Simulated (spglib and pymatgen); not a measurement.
Space group Pnma (No. 62); a = 6.8044 Å, b = 4.2507 Å, c = 7.4871 Å, α = β = γ = 90.00°

```json
[
 {"atom": "Tm", "site": "4c", "symmetry": ".m.", "x": "0.0040", "y": "0.2500", "z": "0.8035"},
 {"atom": "Ge", "site": "4c", "symmetry": ".m.", "x": "0.2867", "y": "0.2500", "z": "0.1079"},
 {"atom": "Rh", "site": "4c", "symmetry": ".m.", "x": "0.1554", "y": "0.2500", "z": "0.4345"}
]
```

Problem. Describe the stacking of atomic layers parallel to (110) and the surface mesh of an ideal cut.

Solution. Surface mesh 7.487 Å × 8.023 Å, angle 90.0°, area 60.07 Å². The stacking repeats (up to a lateral shift) every 3.605 Å. Layers (atoms within 0.1 Å grouped), per mesh:

```json
[
 {"layer": "1", "height (Å)": "0.01", "atoms": "Tm2", "gap to next (Å)": "0.56"},
 {"layer": "2", "height (Å)": "0.57", "atoms": "Rh", "gap to next (Å)": "0.21"},
 {"layer": "3", "height (Å)": "0.78", "atoms": "Ge", "gap to next (Å)": "0.26"},
 {"layer": "4", "height (Å)": "1.05", "atoms": "Ge", "gap to next (Å)": "0.21"},
 {"layer": "5", "height (Å)": "1.26", "atoms": "Rh", "gap to next (Å)": "0.56"},
 {"layer": "6", "height (Å)": "1.82", "atoms": "Tm2", "gap to next (Å)": "0.56"},
 {"layer": "7", "height (Å)": "2.38", "atoms": "Rh", "gap to next (Å)": "0.21"},
 {"layer": "8", "height (Å)": "2.59", "atoms": "Ge", "gap to next (Å)": "0.26"},
 {"layer": "9", "height (Å)": "2.85", "atoms": "Ge", "gap to next (Å)": "0.21"},
 {"layer": "10", "height (Å)": "3.06", "atoms": "Rh", "gap to next (Å)": "0.56"}
]
```

Coordinates from mp-22794 of the Materials Project (computed, not measured). Worked out with spglib and pymatgen to 0.01 Å.
